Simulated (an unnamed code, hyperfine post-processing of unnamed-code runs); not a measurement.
# Reading the 17O spectrum of NaLiVO2F2

Calculated values: DFT, PBEsol+U, plane-wave PAW, default files (PAW set soft_2), collinear spin, scalar-relativistic (unnamed code), contact and point-dipole shifts scaled to 330 K with Θ = 0 K (a pure Curie law); spin-only moments, above the ordering temperature.

```cif
data_structure
_symmetry_space_group_name_H-M 'P 1'
_symmetry_Int_Tables_number 1
_cell_length_a 6.6975
_cell_length_b 7.0495
_cell_length_c 7.7876
_cell_angle_alpha 89.996
_cell_angle_beta 89.990
_cell_angle_gamma 62.593
_cell_volume 326.41
loop_
_atom_site_label
_atom_site_type_symbol
_atom_site_fract_x
_atom_site_fract_y
_atom_site_fract_z
_atom_site_occupancy
V1 V 0.42742 0.18757 0.37499 1
V2 V 0.57258 0.81243 0.62501 1
V3 V 0.42742 0.18758 0.87500 1
V4 V 0.57258 0.81242 0.12500 1
Na5 Na 0.01540 0.80814 0.87497 1
Na6 Na 0.01536 0.80812 0.37497 1
Na7 Na 0.98460 0.19186 0.12503 1
Na8 Na 0.98464 0.19188 0.62503 1
F9 F 0.24976 0.84430 0.12504 1
F10 F 0.24975 0.84430 0.62504 1
F11 F 0.75024 0.15570 0.87496 1
F12 F 0.75025 0.15570 0.37496 1
F13 F 0.87870 0.76518 0.12497 1
F14 F 0.87870 0.76518 0.62499 1
F15 F 0.12130 0.23482 0.87503 1
F16 F 0.12130 0.23482 0.37501 1
O17 O 0.34984 0.45842 0.87501 1
O18 O 0.34984 0.45842 0.37501 1
O19 O 0.65016 0.54158 0.12499 1
O20 O 0.65016 0.54158 0.62499 1
O21 O 0.44371 0.12758 0.12500 1
O22 O 0.44369 0.12758 0.62500 1
O23 O 0.55629 0.87242 0.87500 1
O24 O 0.55631 0.87242 0.37500 1
Li25 Li 0.35258 0.54079 0.12500 1
Li26 Li 0.35258 0.54079 0.62500 1
Li27 Li 0.64742 0.45921 0.87500 1
Li28 Li 0.64742 0.45921 0.37500 1
```

17O MAS at 11.7 T (67.6 MHz), 60 kHz, 330 K; contact and dipolar shift alone, no orbital or quadrupolar part; lines under 1.5 % of the strongest are left out. NMR lines, with heights relative to the strongest:

| position (ppm) | intensity |
| --- | --- |
| -3176.4 | 6.0 |
| -2288.2 | 98 |
| -1858.7 | 5.7 |
| -1400.1 | 6.3 |
| -970.5 | 100 |
| -82.4 | 4.5 |

**Question.** Which lines are isotropic ones rather than spinning sidebands, and which O atoms give them?

Sidebands are spaced by 888 ppm (the spinning rate over the resonance of 67.6 MHz). An isotropic line need not be the tallest: it is the area-weighted centre of its own family of sidebands, and the one that stays put when the rate is changed. Isotropic shifts: -971 ppm for atom 17 and the 3 atoms equivalent to it (bonded to 1 V at 1.73 Å), reduced anisotropy 764 ppm; -2288 ppm for atom 21 and the 3 atoms equivalent to it (bonded to 3 V at 1.98 Å), reduced anisotropy -756 ppm. The families' total areas stand as 1:1; where areas are equal the match rests on the calculation.

Measured cost of this study's runs, whether or not they are used above (unnamed code, NaLiVO2F2, 28 atoms, k-mesh 4×4×3), all on 4 threads of Intel Xeon 6975P-C (Granite Rapids), shared host:

| run | level | charge | cutoff | runs | wall time |
| --- | --- | --- | --- | --- | --- |
| relaxation of atoms and fields at the nuclei | PBEsol+U, spin-polarised | 0 | 420 eV | 1 | 3 min |
| SCF and fields at the nuclei | PBEsol+U, spin-polarised | 0 | 420 eV | 3 | 57 s to 1.8 min each |
| SCF and fields at the nuclei | r2SCAN, spin-polarised | 0 | 500 eV | 1 | 2 min |
| SCF and fields at the nuclei (altered settings) | PBEsol+U, spin-polarised | +1 | 420 eV | 1 | 89 s |

[Logs are printed without paths, hosts, clocks, repeated set-up lines and the standing remarks that a program may print on its own settings, such as how far it seeks lower states.]

[Hosts, paths, dates, database ids (printed as entryN), source tags and the programs' standing remarks are cut or masked in the printed files.]
